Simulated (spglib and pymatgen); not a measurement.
Total pair distribution g(r) of the ideal crystal, all pairs weighted alike, broadened by a Gaussian of σ = 0.08 Å:

```json
[
 {"r (Å)": "2.5", "g(r)": "0.00"},
 {"r (Å)": "2.6", "g(r)": "0.09"},
 {"r (Å)": "2.7", "g(r)": "0.81"},
 {"r (Å)": "2.8", "g(r)": "1.83"},
 {"r (Å)": "2.9", "g(r)": "2.05"},
 {"r (Å)": "3.0", "g(r)": "2.89"},
 {"r (Å)": "3.1", "g(r)": "3.08"},
 {"r (Å)": "3.2", "g(r)": "2.17"},
 {"r (Å)": "3.3", "g(r)": "2.25"},
 {"r (Å)": "3.4", "g(r)": "2.74"},
 {"r (Å)": "3.5", "g(r)": "1.73"},
 {"r (Å)": "3.6", "g(r)": "0.29"},
 {"r (Å)": "3.7", "g(r)": "0.01"},
 {"r (Å)": "3.8", "g(r)": "0.04"},
 {"r (Å)": "3.9", "g(r)": "0.59"},
 {"r (Å)": "4.0", "g(r)": "1.78"},
 {"r (Å)": "4.1", "g(r)": "1.20"},
 {"r (Å)": "4.2", "g(r)": "0.18"},
 {"r (Å)": "4.3", "g(r)": "0.04"},
 {"r (Å)": "4.4", "g(r)": "0.26"},
 {"r (Å)": "4.5", "g(r)": "0.55"},
 {"r (Å)": "4.6", "g(r)": "0.32"},
 {"r (Å)": "4.7", "g(r)": "0.14"},
 {"r (Å)": "4.8", "g(r)": "0.85"},
 {"r (Å)": "4.9", "g(r)": "2.13"},
 {"r (Å)": "5.0", "g(r)": "1.90"},
 {"r (Å)": "5.1", "g(r)": "1.37"},
 {"r (Å)": "5.2", "g(r)": "1.00"},
 {"r (Å)": "5.3", "g(r)": "0.44"},
 {"r (Å)": "5.4", "g(r)": "0.22"},
 {"r (Å)": "5.5", "g(r)": "0.70"},
 {"r (Å)": "5.6", "g(r)": "1.41"},
 {"r (Å)": "5.7", "g(r)": "1.58"},
 {"r (Å)": "5.8", "g(r)": "1.05"},
 {"r (Å)": "5.9", "g(r)": "0.86"},
 {"r (Å)": "6.0", "g(r)": "1.06"}
]
```

To which candidate does the pair distribution belong?
A) CeIn7Pt2, I4/mmm (No. 139), a = b = 4.6738 Å, c = 21.6618 Å, α = β = γ = 90.00°
B) CeInPt4, F-43m (No. 216), a = b = c = 7.6270 Å, α = β = γ = 90.00°
C) GdInPt4, F-43m (No. 216), a = b = c = 7.6126 Å, α = β = γ = 90.00°
D) CeInPt, P-62m (No. 189), a = b = 7.7512 Å, c = 4.0146 Å, α = β = 90.00°, γ = 120.00°

D, CeInPt, P-62m (No. 189), a = b = 7.7512 Å, c = 4.0146 Å, α = β = 90.00°, γ = 120.00°

Other candidates: GdInPt4, DFT-relaxed, Materials Project mp-1072097; CeInPt4, DFT-relaxed, Materials Project mp-1071478; CeIn7Pt2, DFT-relaxed, Materials Project mp-1078439.

The structure is the DFT-relaxed one (GGA, GGA+U or r2SCAN) of Materials Project entry mp-640922. Worked out with spglib and pymatgen to 0.01 Å.
